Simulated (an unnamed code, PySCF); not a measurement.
Reaction 2 R1 → P1 + P2, each structure at its B3LYP-D3(BJ)/def2-TZVP stationary point, reached from a drawn start (curvature not checked).
P1: Cl4OW (SMILES [O]=[W]([Cl])([Cl])([Cl])[Cl]), charge 0, multiplicity 1.
R1, Cl3OW (SMILES [O]=[W]([Cl])([Cl])[Cl]) (charge 0, multiplicity 2):
```csv
atom,x (Å),y (Å),z (Å)
W,0.0495,0.1886,0.0498
O,1.0952,1.0126,1.0890
Cl,1.2841,-1.3251,-1.1277
Cl,-1.2869,1.4330,-1.3012
Cl,-1.1421,-1.3092,1.2902
```
P2, Cl2OW (SMILES [O]=[W]([Cl])[Cl]) (charge 0, multiplicity 3):
```xyz
4

W      0.137    -0.001    -0.002
O      1.825    -0.008    -0.029
Cl    -0.972     2.002     0.009
Cl    -0.990    -1.994     0.022
```

P less R. No zero-point or thermal terms; singlets are restricted closed shells; open shells are unrestricted; no spin–orbit coupling. The spin states of the d-block species are the ones drawn and need not be the lowest.

Correlated levels freeze the cores.

Run with the unnamed code (Gaussian orbitals); PySCF for the D3/D4 terms. No computed number here is a measurement. Elements past Kr take the def2 small-core potentials, without spin–orbit coupling.

Total energies in hartree:

```tsv
structure	PBE/def2-TZVPP	B3LYP-D3(BJ)/def2-TZVPP	CCSD(T)/def2-TZVPP
P1	-1982.706621	-1983.563229	-1980.895600
R1	-1522.626103	-1523.286956	-1521.127227
P2	-1062.521207	-1062.980678	-1061.328682
```

Task: Work out the reaction energy at each level in eV (1 hartree = 27.21139 eV), and say how far PBE/def2-TZVPP lies from CCSD(T)/def2-TZVPP.

Result: 
- PBE/def2-TZVPP: (-1982.706621) + (-1062.521207) − 2 × (-1522.626103) = 0.024378 hartree = 0.663 eV
- B3LYP-D3(BJ)/def2-TZVPP: (-1983.563229) + (-1062.980678) − 2 × (-1523.286956) = 0.030005 hartree = 0.816 eV
- CCSD(T)/def2-TZVPP: (-1980.895600) + (-1061.328682) − 2 × (-1521.127227) = 0.030172 hartree = 0.821 eV
PBE/def2-TZVPP less CCSD(T)/def2-TZVPP: -0.158 eV. CCSD(T)/def2-TZVPP is the level counted from, the highest shown, and no exact or measured value.

The unnamed code is a program for electronic structure.
